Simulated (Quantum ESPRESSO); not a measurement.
Field gradients of Ta2O5 from PBE PAW (JTH datasets; density from pw.x of a modified build of Quantum ESPRESSO, gradients reconstructed from it by a script). The input of pw.x:

```
&CONTROL
  calculation = 'scf'
  prefix = 'x'
  pseudo_dir = './pseudo'
  outdir = './out'
  tprnfor = .true.
/
&SYSTEM
  ibrav = 0
  nat = 14
  ntyp = 2
  ecutwfc = 45
  ecutrho = 180
  occupations = 'fixed'
  nbnd = 60
/
&ELECTRONS
  conv_thr = 1e-11
/
ATOMIC_SPECIES
Ta 180.948 Ta.GGA_PBE-JTH.UPF
O 15.999 O.GGA_PBE-JTH.UPF
CELL_PARAMETERS angstrom
    3.840850000000     0.000000000000     0.000000000000
    0.000000000000    13.037320000000     0.000000000000
    0.000000000000     0.000000000000     3.874160000000
ATOMIC_POSITIONS crystal
Ta     0.000000000000     0.145800000000     0.022710000000
Ta     0.000000000000     0.854200000000     0.022710000000
Ta     0.500000000000     0.354200000000     0.977290000000
Ta     0.500000000000     0.645800000000     0.977290000000
O      0.500000000000     0.185230000000     0.002060000000
O      0.500000000000     0.814770000000     0.002060000000
O      0.000000000000     0.314770000000     0.997940000000
O      0.000000000000     0.685230000000     0.997940000000
O      0.000000000000     0.851070000000     0.507650000000
O      0.000000000000     0.148930000000     0.507650000000
O      0.500000000000     0.648930000000     0.492350000000
O      0.500000000000     0.351070000000     0.492350000000
O      0.500000000000     0.500000000000     0.995000000000
O      0.000000000000    -0.000000000000     0.005000000000
K_POINTS automatic
6 2 6 0 0 0
```
The cell comes from the Materials Project (a computed structure). It is Ta2O5 in Pmmn; whether this form has been observed was not checked. Stability against distortions was not tested. The run has no spin polarisation.

Vzz is the sum of three terms, each taken along its main axis: the smooth valence density, the ions (nucleus and frozen core) with the augmentation charges of all other spheres, and the all-electron minus smooth density in the atom's own sphere. The split hangs on the datasets.  Cores are frozen. Against all-electron runs on small test molecules, this scheme's |Vzz| missed by −2 to +6 % on O. Ta had no test against all-electron runs. Spin–orbit coupling is left out, a limit on Ta.

```json
[
 {"site": "Ta (atoms 1, 2, 3, 4)", "smooth valence density": "-0.049", "ions and other spheres": "0.028", "own sphere": "?", "Vzz (a.u.)": "?"},
 {"site": "O1 (atoms 5, 6, 7, 8)", "smooth valence density": "0.220", "ions and other spheres": "-0.360", "own sphere": "?", "Vzz (a.u.)": "?"},
 {"site": "O3 (atoms 13, 14)", "smooth valence density": "0.219", "ions and other spheres": "-0.346", "own sphere": "?", "Vzz (a.u.)": "?"}
]
```

Question: Some entries are withheld; supply them.

Answer: 
- Ta (atoms 1, 2, 3, 4), own sphere: -3.607
- Ta (atoms 1, 2, 3, 4), Vzz (a.u.): -3.628
- O1 (atoms 5, 6, 7, 8), own sphere: -0.416
- O1 (atoms 5, 6, 7, 8), Vzz (a.u.): -0.557
- O3 (atoms 13, 14), own sphere: -0.352
- O3 (atoms 13, 14), Vzz (a.u.): -0.479
